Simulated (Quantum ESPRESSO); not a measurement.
# Habitual settings against a tight run: LiMg2 (P1, 3 atoms in the cell)

Self-consistent single point.

```yaml
crystal:
  lattice:
    - [5.43018, -1.72691, 0.00000]
    - [5.43018, 1.72691, 0.00000]
    - [-1.09797, 0.00000, 3.28635]
  atoms:
    - { symbol: Li, position: [0.49481, 0.50532, 0.50009] }
    - { symbol: Mg, position: [0.84238, 0.83825, 0.83232] }
    - { symbol: Mg, position: [0.16281, 0.15643, 0.16759] }
```

Computed with PBEsol, SSSP 1.1.2 efficiency (PBE) pseudopotentials (plane waves; Quantum ESPRESSO 7.5).

Base settings: ecutwfc = 40 Ry; ecutrho = 320 Ry; occupations = smearing; smearing = fermi-dirac; degauss = 0.0073499 Ry; input_dft = pbesol; potentials = {Li: li_pbe_v1.4.uspp.F.UPF, Mg: Mg.pbe-n-kjpaw_psl.0.3.0.UPF}; K_POINTS = automatic 8 8 8 0 0 0; conv_thr = 1e-08 Ry; mixing_beta = 0.7.

Tight run (finer mesh or higher cutoff; not a proven limit): ecutwfc: 40 Ry → 56 Ry; ecutrho: 320 Ry → 448 Ry; conv_thr: 1e-08 Ry → 7.3e-11 Ry; K_POINTS: automatic 8 8 8 0 0 0 → automatic 11 11 11 0 0 0. It gave Fermi level (on the code's own zero) 3.06 eV; pressure 0.08 GPa; largest force (vector length) 0.121 eV/Å.

Quick runs, as changes from the base:
- A: the base itself
- B: ecutwfc: 40 Ry → 20 Ry; ecutrho: 320 Ry → 160 Ry; smearing: fermi-dirac → methfessel-paxton; degauss: 0.0073499 Ry → 0.036749 Ry; conv_thr: 1e-08 Ry → 7.3e-06 Ry
- C: ecutwfc: 40 Ry → 20 Ry; ecutrho: 320 Ry → 100 Ry; smearing: fermi-dirac → marzari-vanderbilt; degauss: 0.0073499 Ry → 0.019992 Ry; input_dft: pbesol → default; pseudopotentials: {Li: li_pbe_v1.4.uspp.F.UPF, Mg: Mg.pbe-n-kjpaw_psl.0.3.0.UPF} → {Li: li_lda_v1.4.uspp.F.UPF, Mg: mg_lda_v1.4.uspp.F.UPF}; K_POINTS: automatic 8 8 8 0 0 0 → automatic 4 4 4 0 0 0 [LDA (PZ)]
- D: ecutwfc: 40 Ry → 24 Ry; ecutrho: 320 Ry → 192 Ry; K_POINTS: automatic 8 8 8 0 0 0 → automatic 6 6 6 0 0 0
- E: ecutwfc: 40 Ry → 32 Ry; ecutrho: 320 Ry → 256 Ry; conv_thr: 1e-08 Ry → 7.3e-05 Ry; K_POINTS: automatic 8 8 8 0 0 0 → automatic 6 6 6 0 0 0
- F: ecutwfc: 40 Ry → 24 Ry; ecutrho: 320 Ry → 192 Ry; degauss: 0.0073499 Ry → 0.0099958 Ry; K_POINTS: automatic 8 8 8 0 0 0 → automatic 1 1 1 0 0 0

Energies are extrapolated to zero smearing width, which holds to low order in the width alone (under cold and Methfessel-Paxton smearing the free energy itself is taken).

Dashes: energy of C, another energy zero.

† marks runs with another functional, U, potentials or spin treatment: their distance from the tight run is not a convergence error alone.

The count of work is k-points × plane waves × bands × iterations; it is no time. 

The starting cell comes from a database of computed structures (which also holds hypothetical and non-ambient phases and stackings), without a prior relaxation at this level. Its atoms were displaced at random from the sites of space group no. 12.

| run | energy less tight (meV/atom) | pressure less tight (GPa) | largest miss in a force vector (eV/Å) | count of work / tight |
|---|---|---|---|---|
| A | -6.6 | -0.04 | 0.002 | 0.14 |
| B | 202.7 | -7.96 | 0.008 | 0.025 |
| C† | – | -155.06 | 0.072 | 0.011 |
| D | 58.9 | -2.23 | 0.003 | 0.022 |
| E | 16.6 | 0.20 | 0.017 | 0.017 |
| F | -996.2 | -7.01 | 0.265 | 0.00016 |

Among the runs at the tight run's level, the energy misses run from 6.6 to 996.2 meV/atom.
